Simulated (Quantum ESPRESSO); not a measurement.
Field gradients of AlBP2 from the PAW reconstruction of the field gradient on a scalar-relativistic PBE ground state (a modified build of Quantum ESPRESSO, JTH datasets), 20 Ha, k-mesh 8×8×4 through Γ:

```yaml
crystal:
  lattice:
    - [3.51976, 0.00000, 0.00000]
    - [-1.75988, 3.04820, 0.00000]
    - [0.00000, 0.00000, 6.01590]
  atoms:
    - { symbol: Al, position: [0.66667, 0.33333, 0.50554] }
    - { symbol: B, position: [0.33333, 0.66667, 0.00568] }
    - { symbol: P, position: [0.66667, 0.33333, 0.90253] }
    - { symbol: P, position: [0.33333, 0.66667, 0.33625] }
```
The cell was made here from a computed Materials Project entry: one of 2 B replaced by Al, cell and atoms relaxed (PBE without dispersion, pw.x of Quantum ESPRESSO, symmetry kept). The parent is BP in P6₃mc; whether this form has been observed was not checked. The swapped cell is a model, not a known phase. Stability against distortions was not tested.

Vzz is the sum of three terms, each taken along its main axis: the smooth valence density, the ions (nucleus and frozen core) with the augmentation charges of all other spheres, and the all-electron minus smooth density in the atom's own sphere. The split hangs on the datasets.  Cores are frozen. Against all-electron runs on small test molecules, this scheme's |Vzz| missed by +19 % on B. P had no test against all-electron runs.

| site | smooth valence density | ions and other spheres | own sphere | Vzz (a.u.) |
|---|---|---|---|---|
| B (atom 2) | -0.010 | -0.004 | ___ | ___ |
| P1 (atom 3) | 0.031 | -0.043 | ___ | ___ |
| P2 (atom 4) | -0.033 | 0.053 | ___ | ___ |

**Question.** Fill in the missing entries.

**Answer.** 
- B (atom 2), own sphere: -0.021
- B (atom 2), Vzz (a.u.): -0.035
- P1 (atom 3), own sphere: -0.311
- P1 (atom 3), Vzz (a.u.): -0.324
- P2 (atom 4), own sphere: 0.555
- P2 (atom 4), Vzz (a.u.): 0.575
